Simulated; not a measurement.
Output of an unnamed-code run (abridged):

```
WARN basis.ecutwfc = 420 eV, the default
WARN dft: RAYON_NUM_THREADS=1 ignored (pool sized by the plan → 1); use --threads N
Pseudopotentials: kind: paw
Pseudopotential: Ta, paw, valence charge 13
Pseudopotential: Pt, paw, valence charge 18
Crystal: 4 atoms, lattice volume = 68.449 Å³
Basis set: ecut = 420 eV, 1363 PW (Γ), exchange–correlation on 64×64×64 points (8 copies of the dense FFT grid, shifted against one another)
Bands: 35, of which v1, the nominal top of the filled ones, is band 29 counted from 1 (28 counted from 0)
Symmetry: 1 space group operations
Space group: P1 (ITA 1), of the structure as read, at distance tolerance 4.1e-5 Å
k-points: 172 of 343 (time reversal used)
PAW frozen core: Ta, regenerated for the run's functional, and the local potential with it
PAW frozen core: Pt, regenerated for the run's functional, and the local potential with it
Initial density: superposition of atomic densities (neutral atoms: chi_scale 0, normalization atom), corrected by the library's trained network
Initial wavefunctions: pseudopotential atomic-orbital guess
Eigensolver: davidson
Functional: x = pbesol(κ = 0.804, μ = 0.12345679012345678), c = pbesol(β = 0.046)
SCF iter   1: F=—  HF=-41804.129551 eV  |F-HF|=—  |Δ(HF+E_count)|=         —  Δρ=7.57e-3  dr2=3.46e-2  ethr=1.77e-3  ⟨swp⟩=5.0  Hψ=20054  notcnv=0
all-band conjugate gradients solve this SCF's bands
preconditioner: auto → Kerker (q_TF=auto, 2.646 Å⁻¹)
SCF iter   2: F=—  HF=-41804.126708 eV  |F-HF|=—  |Δ(HF+E_count)|=   2.84e-3  S|Δr|=    0.00e0  Δρ=3.78e-3  dr2=8.29e-3  ethr=6.08e-5  ⟨swp⟩=1.8  Hψ=7794  notcnv=0
SCF iter   3: F=—  HF=-41804.125460 eV  |F-HF|=—  |Δ(HF+E_count)|=   1.25e-3  S|Δr|=    0.00e0  Δρ=5.32e-4  dr2=1.67e-4  ethr=1.45e-5  ⟨swp⟩=2.0  Hψ=7593  notcnv=0
SCF iter   4: F=—  HF=-41804.125442 eV  |F-HF|=—  |Δ(HF+E_count)|=   1.79e-5  S|Δr|=    0.00e0  Δρ=8.23e-5  dr2=4.44e-6  ethr=2.93e-7  ⟨swp⟩=2.0  Hψ=8018  notcnv=0
SCF iter   5: F=—  HF=-41804.125444 eV  |F-HF|=—  |Δ(HF+E_count)|=   1.99e-6  S|Δr|=    0.00e0  Δρ=1.72e-5  dr2=2.06e-7  ethr=7.78e-9  ⟨swp⟩=2.4  Hψ=9702  notcnv=0
SCF iter   6: F=-41804.125444 eV  HF=-41804.125444 eV  |F-HF|=6.94e-9  |Δ(HF+E_count)|=   4.10e-8  S|Δr|=    0.00e0  Δρ=3.11e-6  dr2=9.83e-9  ethr=1.75e-10  ⟨swp⟩=6.0  Hψ=22239  notcnv=0
SCF 1 converged in 6 iterations: F = -41804.125444 eV  dr2 = 9.83e-9
SCF converged after 6 iterations
Stability not checked (fill_not_monotonic)
Free energy (F): -41804.125444 eV
Harris-Foulkes:  -41804.125444 eV  (|F-HF|=6.94e-9)
Internal energy: -41804.117248 eV  (E = F + TS)
E sigma→0 (E₀):  -41804.122712 eV
Entropy (-TS):   -0.008197 eV (-2.049 meV/atom)
Fermi energy:    20.321713 eV
--- Per-component energies (eV) ---
  E_band       = -467.169755
  E_kinetic    = 1736.183454
  E_local      = -3347.387675  (includes V_loc(G=0)·N_el)
  E_nonlocal   = 253.449454
  E_hartree    = 1220.980983
  E_xc         = -912.358983
  E_vxc        = -915.267523  (∫ρ·V_xc dr)
  E_paw        = -34133.367816  (= ΣΔE_a)
  E_vpaw       = -636.106760  (= ΣTr[D̂ρ^β])
  E_aug_tail   = 0.000604  (compensation charges beyond the density's cutoff)
  E_ewald      = -6622.545189
  E_core_change = 0.927921  (= ΣΔE_core)
  E_smearing   = -0.008197  (= −TS)
  E_closure    = 0.000000  (closes the sum)
  Σ components = -41804.125444   (vs F -41804.125444, Δ=0.00e0)
--- Forces (eV/Å), atoms counted from 1 ---
  atom   1  Ta     0.29086558    -0.40612560     0.76128488
  atom   2  Ta     0.21400954     0.86584449    -0.55337924
  atom   3  Ta    -1.35489444    -0.79935656    -0.24323029
  atom   4  Pt     0.84999642     0.33967355     0.03530754
  max |Σ_I F_I| component: 3.59e-5 eV/Å
--- Stress (GPa, compression-positive) ---
       -2.894043       0.708365      -0.423435
        0.708365      -2.956905       0.147657
       -0.423435       0.147657      -2.894879
  P = ⅓ Tr σ = -2.9153 GPa (-29.153 kbar)
  The stress holds the Pulay correction. Without it, at fixed plane waves, as pw.x and ABINIT print it: P = -2.9741 GPa
--- Band table (eV; the first three rows and the last of 172) ---
  k-point 0: bands = ["-79.0211", "-47.5758", "-47.5354", "-46.6643", "-33.2025", "-33.1688", "-33.1306", "-14.2368", "-14.2214", "-14.1929", "-14.1776", "-14.0916", "-14.0615", "-13.2062", "-13.1577", "-13.0873", "11.1725", "14.6525", "14.6533", [...]
  k-point 1: bands = ["-79.0211", "-47.5735", "-47.5368", "-46.6654", "-33.2022", "-33.1688", "-33.1307", "-14.2649", "-14.2276", "-14.2170", "-14.1459", "-14.0974", "-14.0343", "-13.2137", "-13.1507", "-13.0830", "11.5099", "14.8279", "14.8322", [...]
  k-point 2: bands = ["-79.0211", "-47.5675", "-47.5406", "-46.6680", "-33.2017", "-33.1690", "-33.1308", "-14.2982", "-14.2353", "-14.2195", "-14.1206", "-14.1078", "-14.0314", "-13.2170", "-13.1358", "-13.0721", "12.4368", "15.2068", "15.2925", [...]
  k-point 171: bands = ["-79.0211", "-47.5538", "-47.5508", "-46.6721", "-33.2023", "-33.1683", "-33.1309", "-14.3673", "-14.2806", "-14.1902", "-14.1246", "-14.0499", "-14.0197", "-13.1868", "-13.1517", "-13.0648", "14.0776", "14.7943", "15.4463", [...]
```

The structure:

```xyz
4
Lattice="0.0000 3.2467 3.2467 3.2467 0.0000 3.2467 3.2467 3.2467 0.0000" Properties=species:S:1:pos:R:3 pbc="T T T"
Ta     1.6158     1.6664     1.5647
Ta     4.8768     4.8006     4.9297
Ta     3.3199     3.2898     3.2572
Pt    -0.0723    -0.0166    -0.0114
```

What input produced this log?

Other spellings and defaults could give the same log, and not every line can be read from it. The input that was run (DFT, PBEsol, plane waves, default PAW files made with PBE):

Input for the unnamed code:
```yaml
crystal:
  lattice:
    - [0.000000, 3.246720, 3.246720]
    - [3.246720, 0.000000, 3.246720]
    - [3.246720, 3.246720, 0.000000]
  atoms:
    - { symbol: Ta, position: [0.248760, 0.233175, 0.264483] }
    - { symbol: Ta, position: [0.747431, 0.770920, 0.731154] }
    - { symbol: Ta, position: [0.496975, 0.506243, 0.516307] }
    - { symbol: Pt, position: [0.006834, -0.010337, -0.011945] }
kpoints:
  mp_grid:
    grid: [7, 7, 7]
hamiltonian:
  xc: pbesol
  pseudopotentials:
    kind: paw
scf:
  occupations:
    method: cold
    width: 0.272
output:
  forces: true
  eigenvalues: true
  stress: true
```

The starting cell comes from a database of computed structures (which also holds hypothetical and non-ambient phases and stackings), without a prior relaxation at this level. Its atoms were displaced at random from the sites of space group no. 225. Spin-orbit coupling is off. Spin polarisation is off. Forces in this geometry exceed 1 eV/Å. The unnamed code's pressure includes its estimate of the finite-basis (Pulay) stress.

The unnamed code is a program for electronic structure.
